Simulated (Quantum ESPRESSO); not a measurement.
Field gradients of RbBr from the PAW reconstruction of the field gradient on a scalar-relativistic PBE ground state (a modified build of Quantum ESPRESSO, JTH datasets). The input of pw.x:

```
&CONTROL
  calculation = 'scf'
  prefix = 'x'
  pseudo_dir = './pseudo'
  outdir = './out'
  tprnfor = .true.
/
&SYSTEM
  ibrav = 0
  nat = 2
  ntyp = 2
  ecutwfc = 40
  ecutrho = 160
  occupations = 'fixed'
  nbnd = 12
/
&ELECTRONS
  conv_thr = 1e-11
/
ATOMIC_SPECIES
Rb 85.468 Rb.GGA_PBE-JTH.UPF
Br 79.904 Br.GGA_PBE-JTH.UPF
CELL_PARAMETERS angstrom
    4.105449600000     0.000000000000     0.000000000000
    0.000000000000     4.105449600000     0.000000000000
    0.000000000000     0.000000000000     4.167340800000
ATOMIC_POSITIONS crystal
Rb     0.000000000000     0.000000000000     0.000000000000
Br     0.500000000000     0.500000000000     0.500000000000
K_POINTS automatic
6 6 6 0 0 0
```
The cell was made here from a computed Materials Project entry: strained by +1 % along the cube axis and by -0.5 % across it, atoms relaxed (PBE without dispersion, pw.x of Quantum ESPRESSO, symmetry kept). The parent is RbBr in Pm-3m; whether this form has been observed was not checked. Stability against distortions was not tested.

Vzz is the sum of three terms, each taken along its main axis: the smooth valence density, the ions (nucleus and frozen core) with the augmentation charges of all other spheres, and the all-electron minus smooth density in the atom's own sphere. The split hangs on the datasets.  Cores are frozen. Against all-electron runs on small test molecules, this scheme's |Vzz| missed by −5 % on Br. Rb had no test against all-electron runs.

```json
[
 {"site": "Rb (atom 1)", "smooth valence density": "0.000", "ions and other spheres": "-0.001", "own sphere": "?", "Vzz (a.u.)": "?"},
 {"site": "Br (atom 2)", "smooth valence density": "0.001", "ions and other spheres": "0.001", "own sphere": "?", "Vzz (a.u.)": "?"}
]
```

Q: Complete the blanks.

A: 
- Rb (atom 1), own sphere: -0.036
- Rb (atom 1), Vzz (a.u.): -0.037
- Br (atom 2), own sphere: 0.070
- Br (atom 2), Vzz (a.u.): 0.071
